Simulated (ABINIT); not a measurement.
# Quasiparticle gap of SiO2 (Ama2) in ABINIT, part 3 of 3

Wanted: ground state, empty states, screening and self-energy for SiO2 (Ama2).

ABINIT 10.8.3; LDA and many-body steps on it, plane waves. Known limits of the many-body steps: not at the basis limit; coarse k mesh.

So far. Step 3 (Bands along the symmetry lines): The gap is 5.628 eV, as in the run before at this level. Step 4 (Empty states on the mesh, 1×2×2 mesh, 588 bands): On this mesh the gap is 5.628 eV.

### 5. Screening, 1×2×2 mesh, 536 bands, screening to 201.4 eV

The RPA dielectric matrix is built and inverted for each q.

This step: RPA screening on LDA, plane waves, norm-conserving pseudopotentials.

Contents of run.abi:

```
acell 3*1.0 Angstrom
rprim 
  8.277060030000 0.000000000000 0.000000000000
  0.000000000000 4.404337970000 2.481015402100
  0.000000000000 -4.404337970000 2.481015402100
ntypat 2
znucl 14 8
natom 12
typat 1 1 1 1 2 2 2 2 2 2 2 2
xred 
  0.937329060000 0.668673480000 0.340236570000
  0.437329060000 0.340236570000 0.668673480000
  0.562670940000 0.668673480000 0.340236570000
  0.062670940000 0.340236570000 0.668673480000
  0.000000000000 0.603416780000 0.603416780000
  0.543319730000 0.031927880000 0.465325530000
  0.250000000000 0.261231990000 0.573612520000
  0.456680270000 0.465325530000 0.031927880000
  0.750000000000 0.573612520000 0.261231990000
  0.043319730000 0.465325530000 0.031927880000
  0.500000000000 0.603416780000 0.603416780000
  0.956680270000 0.031927880000 0.465325530000
pp_dirpath "pseudos"
pseudos "Si.upf, O.upf"
ecut 36
ngkpt 1 2 2
nshiftk 1
shiftk 0 0 0
kptopt 1
chksymbreak 0
istwfk *1
occopt 1
irdwfk 1
optdriver 3
nband 536
ecuteps 7.4
inclvkb 2
awtr 1
symchi 1
indata_prefix "in"
outdata_prefix "out"
tmpdata_prefix "tmp"
```

On the command line:

```
$ OMP_NUM_THREADS=1 mpirun -n 8 abinit run.abi > log
```

Numbers of over 12 decimals in the logs are rounded to 6 here.

Output:

```text
.Version 10.8.3 of ABINIT. v10.8.2 released Aug 2026.

 Symmetries : space group Am a 2 (# 40); Bravais oC (1-face-center ortho.)
[... echo of the input left out ...]
== DATASET  1 ==================================================================
-   mpi_nproc: 8, omp_nthreads: 1 (-1 if OMP is not activated)

--- !DatasetInfo
iteration_state: {dtset: 1, }
dimensions: {natom: 12, nkpt: 3, mband: 536, nsppol: 1, nspinor: 1, nspden: 1, mpw: 12602, }
cutoff_energies: {ecut:  36.0, pawecutdg:  -1.0, }
electrons: {nelect:   6.40000000E+01, charge:   0.00000000E+00, occopt:   1.00000000E+00, tsmear:   1.00000000E-02, }

 SCREENING: Calculation of the susceptibility and dielectric matrices

 Based on a program developped by R.W. Godby, V. Olevano, G. Onida, and L. Reining.
 Incorporated in ABINIT by V. Olevano, G.-M. Rignanese, and M. Torrent.
.Using double precision arithmetic ; gwpc =  8

[... cell and pseudopotentials left out ...]
--------------------------------------------------------------------------------

 ==== K-mesh for the wavefunctions ====
 Number of points in the irreducible wedge :     3
[... list of points left out ...]
 Together with  4 symmetry operations and time-reversal symmetry
 yields     4 points in the full Brillouin Zone.

 ==== Q-mesh for the screening function ====
 Number of points in the irreducible wedge :     3
[... list of points left out ...]
 Together with  4 symmetry operations and time-reversal symmetry
 yields     4 points in the full Brillouin Zone.

 setmesh: FFT mesh size selected  =    64x   36x   36
          total number of points  =        82944

 vcoul_init : cutoff-mode = AUXILIARY_FUNCTION
 q-points for optical limit:   1
     1)      0.000010    0.000020    0.000030

- screening: taking advantage of time-reversal symmetry
- Maximum band index for partially occupied states nbvw = 32
- Remaining bands to be divided among processors   nbcw = 504
- Number of bands treated by each node ~63

 Number of electrons calculated from density =   64.0000; Expected =   64.0000
 average of density, n =  0.052428
 r_s =    1.6575
 omega_plasma =   22.0871 [eV]

 calculating chi0 at frequencies [eV] :
  1    0.000000E+00    0.000000E+00
  2    0.000000E+00    2.208712E+01

--------------------------------------------------------------------------------
  q-point number  1        q = ( 0.000000, 0.000000, 0.000000) [r.l.u.]
--------------------------------------------------------------------------------
[... chi0 elements left out ...]
 For q-point:  0.000010 0.000020 0.000030
  dielectric constant =   2.1342
  dielectric constant without local fields =   2.3524

  Average fulfillment of the sum rule on Im[epsilon] for q-point    1 :     80.94  [%]
[... wings left out ...]
  q-point number  2        q = ( 0.000000, 0.500000, 0.000000) [r.l.u.]
--------------------------------------------------------------------------------
[... chi0 elements left out ...]
  Average fulfillment of the sum rule on Im[epsilon] for q-point    2 :     82.21  [%]

 [... 1 further q-points ...]
```

The job ended after 3 min (8 MPI ranks of Arm Neoverse V2, shared host; peak memory 5.5 GiB).

Numbers from this step:

```yaml
eps_infinity_with_local_fields_on_this_mesh_along_the_program_s_q_direction: 2.134
the_same_without_local_fields: 2.352
plasma_frequency: 22.09 eV
plane_waves_in_the_screening_matrix: 1141
```

Local fields lower ε∞ by 9 %. On a Γ-centred mesh this coarse the value itself is usually too large, while a short band sum pulls it down.

### 6. Self-energy, 1×2×2 mesh, 536 bands, screening to 201.4 eV

The self-energy is evaluated for the states that the input lists, and the levels follow from it, in one-shot runs by the linearised quasiparticle equation.

This step: G0W0 on LDA, plane waves, norm-conserving pseudopotentials.

run.abi, as its differences from that of step 5:

```diff
@@ -33,8 +33,19 @@
 irdwfk 1
-optdriver 3
+optdriver 4
 nband 536
+gwcalctyp 0
+ecutsigx 36
+symsigma 1
+nkptgw 3
+kptgw 
+  0.0000000000 0.0000000000 0.0000000000
+  0.0000000000 0.5000000000 0.0000000000
+  0.0000000000 0.5000000000 0.5000000000
+bdgw 
+  31 34
+  31 34
+  31 34
 ecuteps 7.4
-inclvkb 2
-awtr 1
-symchi 1
+irdscr 1
+ppmodel 1
 indata_prefix "in"
```

Output:

```text
.Version 10.8.3 of ABINIT. v10.8.2 released Aug 2026.

 Symmetries : space group Am a 2 (# 40); Bravais oC (1-face-center ortho.)
[... echo of the input left out ...]
== DATASET  1 ==================================================================
-   mpi_nproc: 8, omp_nthreads: 1 (-1 if OMP is not activated)

--- !DatasetInfo
iteration_state: {dtset: 1, }
dimensions: {natom: 12, nkpt: 3, mband: 536, nsppol: 1, nspinor: 1, nspden: 1, mpw: 12602, }
cutoff_energies: {ecut:  36.0, pawecutdg:  -1.0, }
electrons: {nelect:   6.40000000E+01, charge:   0.00000000E+00, occopt:   1.00000000E+00, tsmear:   1.00000000E-02, }

 SIGMA: Calculation of the GW corrections

 Based on a program developped by R.W. Godby, V. Olevano, G. Onida, and L. Reining.
 Incorporated in ABINIT by V. Olevano, G.-M. Rignanese, and M. Torrent.
.Using double precision arithmetic ; gwpc =  8

[... cell and pseudopotentials left out ...]
--------------------------------------------------------------------------------

 ==== K-mesh for the wavefunctions ====
 Number of points in the irreducible wedge :     3
[... list of points left out ...]
 Together with  4 symmetry operations and time-reversal symmetry
 yields     4 points in the full Brillouin Zone.

 ==== Q-mesh for screening function ====
 Number of points in the irreducible wedge :     3
[... list of points left out ...]
 Together with  4 symmetry operations and time-reversal symmetry
 yields     4 points in the full Brillouin Zone.

 vcoul_init : cutoff-mode = AUXILIARY_FUNCTION
 q-points for optical limit:   1
     1)      0.000010    0.000020    0.000030
 setmesh: FFT mesh size selected  =    90x   45x   45
          total number of points  =       182250

 Number of electrons calculated from density =   64.0000; Expected =   64.0000
 average of density, n =  0.052428
 r_s =    1.6575
 omega_plasma =   22.0871 [eV]

 === KS Band Gaps ===
  >>>> For spin  1
   Minimum direct gap =   5.6281 [eV], located at k-point      :   0.0000  0.0000  0.0000
   Fundamental gap    =   5.6281 [eV], Top of valence bands at :   0.0000  0.0000  0.0000
                                       Bottom of conduction at :   0.0000  0.0000  0.0000
 SIGMA fundamental parameters:
 PLASMON POLE MODEL  1
 number of plane-waves for SigmaX                12589
 number of plane-waves for SigmaC and W           1141
 number of plane-waves for wavefunctions         12589
 number of bands                                   536
 number of independent spin polarizations            1
 number of spinorial components                      1
 number of k-points in IBZ                           3
 number of q-points in IBZ                           3
 number of symmetry operations                       4
 number of k-points in BZ                            4
 number of q-points in BZ                            4
 number of frequencies for dSigma/dE                 9
 frequency step for dSigma/dE [eV]                0.25
 number of omega for Sigma on real axis              0
 max omega for Sigma on real axis  [eV]           0.00
 zcut for avoiding poles [eV]                     0.10

 EPSILON^-1 parameters (SCR file):
 dimension of the eps^-1 matrix on file           1141
 dimension of the eps^-1 matrix used              1141
 number of plane-waves for wavefunctions         12589
 number of bands                                   536
 number of q-points in IBZ                           3
 number of frequencies                               2
 number of real frequencies                          1
 number of imag frequencies                          1

 matrix elements of self-energy operator (all in [eV])

 Perturbative Calculation

--- !SelfEnergy_ee
iteration_state: {dtset: 1, }
kpoint     : [   0.000,    0.000,    0.000, ]
spin       : 1
KS_gap     :    5.628
QP_gap     :    8.810
Delta_QP_KS:    3.182
data: !SigmaeeData |
     Band     E0 <VxcDFT>   SigX SigC(E0)      Z dSigC/dE  Sig(E)    E-E0       E
       31  -1.340 -19.454 -25.259   3.653   0.812  -0.232 -21.201  -1.747  -3.087
       32  -1.233 -19.687 -25.482   3.672   0.812  -0.232 -21.411  -1.724  -2.957
       33   4.396  -9.591  -5.100  -2.829   0.877  -0.140  -8.133   1.458   5.854
       34   6.749 -11.956  -6.542  -3.285   0.860  -0.163 -10.125   1.832   8.581

--- !SelfEnergy_ee
iteration_state: {dtset: 1, }
kpoint     : [   0.000,    0.500,    0.000, ]
spin       : 1
KS_gap     :    8.011
QP_gap     :   11.498
Delta_QP_KS:    3.488
data: !SigmaeeData |
     Band     E0 <VxcDFT>   SigX SigC(E0)      Z dSigC/dE  Sig(E)    E-E0       E
       31  -1.687 -19.591 -25.461   3.686   0.811  -0.234 -21.361  -1.771  -3.458
       32  -1.370 -19.543 -25.354   3.666   0.812  -0.232 -21.284  -1.741  -3.111
       33   6.641 -11.286  -6.183  -3.083   0.865  -0.157  -9.539   1.747   8.387
       34   7.052  -9.779  -5.224  -2.748   0.874  -0.145  -8.201   1.579   8.630

--- !SelfEnergy_ee
iteration_state: {dtset: 1, }
kpoint     : [   0.000,    0.500,    0.500, ]
spin       : 1
KS_gap     :    7.984
QP_gap     :   11.503
Delta_QP_KS:    3.519
data: !SigmaeeData |
     Band     E0 <VxcDFT>   SigX SigC(E0)      Z dSigC/dE  Sig(E)    E-E0       E
       31  -1.624 -19.479 -25.310   3.662   0.811  -0.233 -21.238  -1.759  -3.383
       32  -1.308 -19.589 -25.383   3.664   0.812  -0.232 -21.318  -1.729  -3.037
       33   6.676 -11.692  -6.486  -3.131   0.862  -0.160  -9.902   1.790   8.467
       34   7.010  -9.621  -5.221  -2.642   0.875  -0.143  -8.083   1.538   8.549

 New Fermi energy :        7.908410E-02 Ha ,    2.151988E+00 eV

 === QP Band Gaps ===
  >>>> For spin  1
   Minimum direct gap =   8.8105 [eV], located at k-point      :   0.0000  0.0000  0.0000
   Fundamental gap    =   8.8105 [eV], Top of valence bands at :   0.0000  0.0000  0.0000
                                       Bottom of conduction at :   0.0000  0.0000  0.0000

== END DATASET(S) ==============================================================
================================================================================

 -outvars: echo values of variables after computation  --------
           etotal      0.0000000000E+00
            nband         536
             nkpt           3
          spgroup          40
 [... the other variables as echoed above ...]

 Calculation completed.
```

It took 2.3 min on 8 MPI ranks; peak memory 5.4 GiB.

This step gave:

* G0W0 gap on the points computed: 8.811 eV
* starting gap on the mesh: 5.628 eV
* k of the valence top: 0, 0, 0
* k of the conduction bottom: 0, 0, 0
* Z at the valence top: 0.812
* Z at the conduction bottom: 0.877
* least direct G0W0 gap on the computed points: 8.811 eV

The gap on the mesh goes from 5.63 eV to 8.81 eV, a correction of +3.18 eV.

Limits: finite bands, cutoff and mesh; coarse k mesh. v1 is the top filled band, c1 the lowest empty one. The levels before and after the correction (eV, zero at the valence-band top of each column):

|  | conduction bottom | valence top |
| --- | --- | --- |
| Kohn-Sham | 5.63 | 0.00 |
| G0W0 | 8.81 | 0.00 |

|  | level | energy (eV) |
| --- | --- | --- |
| Kohn-Sham | Γ v2 | -0.107 |
| Kohn-Sham | Γ v1 | 0.000 |
| Kohn-Sham | Γ c1 | 5.628 |
| Kohn-Sham | Γ c2 | 7.982 |
| G0W0 | Γ v2 | -0.130 |
| G0W0 | Γ v1 | 0.000 |
| G0W0 | Γ c1 | 8.811 |
| G0W0 | Γ c2 | 11.538 |

### 7. Where the time went

Times are wall times on the hardware named with each run, good to a factor of about two.

| step | time | share | memory (GiB) |
| --- | --- | --- | --- |
| ground state | 78 s | 9 % | 1.0 |
| bands along the symmetry lines | 82 s | 9 % | 1.1 |
| empty states on the mesh | 6.6 min | 46 % | 0.85 |
| screening | 3 min | 21 % | 5.5 |
| self-energy | 2.3 min | 15 % | 5.4 |

### 8. Results

* LDA gap: 5.63 eV, direct
* G0W0 gap on the mesh: 8.81 eV
* GW settings: 1×2×2 mesh, 536 bands, screening to 201.4 eV, Godby-Needs plasmon pole
* known limits: not at the basis limit; coarse k mesh

In words: G0W0 moves the gap on the mesh from 5.63 eV to 8.81 eV (+3.18 eV), with Z of 0.81 and 0.88 at the edges. Local fields lower the RPA ε∞ on this mesh from 2.35 to 2.13; a Γ-centred mesh this coarse tends to raise both, most where the direct gap is narrow, while a short band sum lowers them. The dearest step here is «empty states on the mesh». Bands and cutoff are finite, so the gap is not at the basis limit. The miss can reach some tenths of an eV and take either sign; the mesh is an error of its own. The 1×2×2 mesh is coarse for this cell, which bears on the long-range parts of exchange and screening.

[Paths, hosts, dates, memory and timing lines, banners, echoed tables and standing remarks are left out of the program output.]

[Logs are printed without paths, hosts, clocks, repeated set-up lines and the standing remarks that a program may print on its own settings, such as how far it seeks lower states.]

[Runs of the session that timed out or met a known fault of the program may be left out.]

[Hosts, paths, dates, database ids (printed as entryN), source tags and the programs' standing remarks are cut or masked in the printed files.]

[G0W0 gaps are taken among the corrected bands and points alone; a level outside them can change the order at an edge.]

[Where the unnamed code stands beside ABINIT at settings called matched, ABINIT's density can come from a denser mesh and the files from another edition; pairs whose starting gaps differed by over 0.03 eV were left out, so agreement reads better than it is.]
